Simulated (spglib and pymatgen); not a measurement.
Space group I4mm (No. 107); a = b = 4.2886 Å, c = 9.8585 Å, α = β = γ = 90.00°

```json
[
 {"atom": "Eu", "site": "2a", "symmetry": "4mm", "x": "0.0000", "y": "0.0000", "z": "0.9971"},
 {"atom": "Co", "site": "2a", "symmetry": "4mm", "x": "0.0000", "y": "0.0000", "z": "0.6573"},
 {"atom": "Ge", "site": "2a", "symmetry": "4mm", "x": "0.0000", "y": "0.0000", "z": "0.4274"},
 {"atom": "Ge", "site": "4b", "symmetry": "2mm.", "x": "0.0000", "y": "0.5000", "z": "0.2506"}
]
```

**Question.** How many optical modes are there at Γ, of which symmetry, and which show in IR and Raman spectra?

**Answer.** Point group 4mm, 5 atoms in the primitive cell, 15 modes. Γ = 4A1 + B1 + 5E. Acoustic: A1 + E. IR active: 3A1 + 4E. Raman active: 3A1 + B1 + 4E. Silent: none. (Labels as in phonopy's character tables, standard setting.)

**Question.** Can this crystal be polar, piezoelectric or chiral, and how many independent tensor components has it?

**Answer.** 
| Item | Value |
|---|---|
| Point group | 4mm |
| Centre of inversion | no |
| Chiral (Sohncke) group | no |
| Spontaneous polarisation | allowed, components z |
| Dielectric tensor | 2 independent; non-zero ε11, ε22, ε33 |
| Piezoelectric tensor | 3 independent; non-zero d15, d24, d31, d32, d33 |
| Elastic tensor | 6 independent; non-zero C11, C12, C13, C22, C23, C33, C44, C55, C66 |

(Cartesian frame: a along x, b in the xy plane; Voigt indices.)

Coordinates from mp-10690 of the Materials Project (computed, not measured). Worked out with spglib and pymatgen to 0.01 Å.
